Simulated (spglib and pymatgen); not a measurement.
A powder of Ba2MgGe2O7 is tetragonal.

Simulated powder pattern, Cu Kα1, λ = 1.54056 Å (kinematic, ideal powder, no thermal factors, no anomalous dispersion; the 18 strongest lines at most, above 1 %, up to 2θ = 90°):

| 2θ (°) | I/Imax (%) |
|---|---|
| 14.89 | 15 |
| 21.12 | 8.1 |
| 26.52 | 11 |
| 28.60 | 100 |
| 32.03 | 10 |
| 33.68 | 16 |
| 40.20 | 7.2 |
| 42.99 | 6.9 |
| 44.39 | 4.8 |
| 45.75 | 11 |
| 47.16 | 15 |
| 47.42 | 12 |
| 55.00 | 12 |
| 56.93 | 7.0 |
| 61.63 | 14 |
| 68.16 | 5.7 |
| 74.12 | 4.3 |
| 80.17 | 4.6 |

Question: Assign Miller indices and find the cell.

Answer: Centring P, a = 8.4078 Å, b = 8.4078 Å, c = 5.5838 Å, α = 90.00°, β = 90.00°, γ = 90.00°. Lines: 14.89° (110), 21.12° (200), 26.52° (201), 28.60° (211), 32.03° (002), 33.68° (310), 40.20° (212), 42.99° (400), 44.39° (410), 45.75° (330), 47.16° (312), 47.42° (411), 55.00° (213), 56.93° (332), 61.63° (521), 68.16° (413), 74.12° (541), 80.17° (523). The structure behind the pattern has space group P-42₁m (No. 113); the lines alone need not fix it.

Coordinates from mp-1190545 of the Materials Project (computed, not measured). Worked out with spglib and pymatgen to 0.01 Å.
